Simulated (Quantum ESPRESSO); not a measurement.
## Electric field gradients in RbHgClF2 (changed cell)

```xyz
5
Lattice="4.6955 0.0000 0.0000 0.0000 5.2444 0.0000 0.0000 0.0000 4.6955" Properties=species:S:1:pos:R:3 pbc="T T T"
Rb     0.0000     0.0000     0.0000
Hg     2.3477     2.6222     2.3477
Cl     2.3477     0.0000     2.3477
F      0.0000     2.6222     2.3477
F      2.3477     2.6222     0.0000
```
The cell was made here from a computed Materials Project entry: one of 3 F replaced by Cl, cell and atoms relaxed (PBE without dispersion, pw.x of a modified build of Quantum ESPRESSO, symmetry kept). The parent is RbHgF3 in Pm-3m; whether this form has been observed was not checked. The swapped cell is a model, not a known phase. Stability against distortions was not tested.

Computed: field gradients by PBE PAW (JTH datasets; density from pw.x of Quantum ESPRESSO, gradients reconstructed from it by a script), 25 Ha, k-mesh 5×5×5 through Γ.

| site | site symmetry | Vzz (10²¹ V/m²) | η_Q | ∣C_Q∣ (MHz) |
|---|---|---|---|---|
| Rb (atom 1) | 4/mmm | 1.37 | 0.00 | 9.17 (⁸⁵Rb) |
| Hg (atom 2) | 4/mmm | -1.55 | 0.00 | 14.5 (²⁰¹Hg) |
| Cl (atom 3) | 4/mmm | 16.80 | 0.00 | 33.2 (³⁵Cl) |
| F (atoms 4, 5) | mmm | 13.87 | 0.04 | – |

Quadrupole moments taken as inputs (sizes, barn, from the tables of PySCF and pymatgen): ⁸⁵Rb 0.276, ²⁰¹Hg 0.387, ³⁵Cl 0.0817.

Convention: |Vzz| is the largest principal value, η_Q = (Vxx − Vyy)/Vzz, |C_Q| = |eQVzz/h|. Cores are frozen. Against all-electron runs on small test molecules, this scheme's |Vzz| missed by −3 to −9 % on Cl, −6 to +4 % (−29 % in KF) on F. Rb, Hg had no test against all-electron runs. Spin–orbit coupling is left out, a limit on Hg.
